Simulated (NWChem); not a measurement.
Molecule: C4H6OS; SMILES CC1=COCS1

```xyz
12

C      0.2288     2.2964    -0.0671
C      0.2536     0.8117    -0.0130
C      1.3125    -0.0067     0.0414
O      1.0780    -1.3431     0.1480
C     -0.2443    -1.6292    -0.2307
S     -1.2534    -0.1309     0.0980
H      1.2517     2.6996    -0.0595
H     -0.2796     2.6609    -0.9744
H     -0.3099     2.7152     0.7993
H      2.3648     0.2788     0.0599
H     -0.6165    -2.4833     0.3513
H     -0.2840    -1.8644    -1.3116
```
Atoms are numbered in this order, from 1.

Computed with NWChem. All runs use the structure optimised with PBE0/def2-SVP.

For level PBE/def2-TZVP:

```yaml
highest occupied level (eV): -4.48
orbital gap (eV): 3.62
```

What are these values for level CAM-B3LYP/def2-TZVP?

The highest occupied level (eV) is -6.89 and the orbital gap (eV) is 8.16.
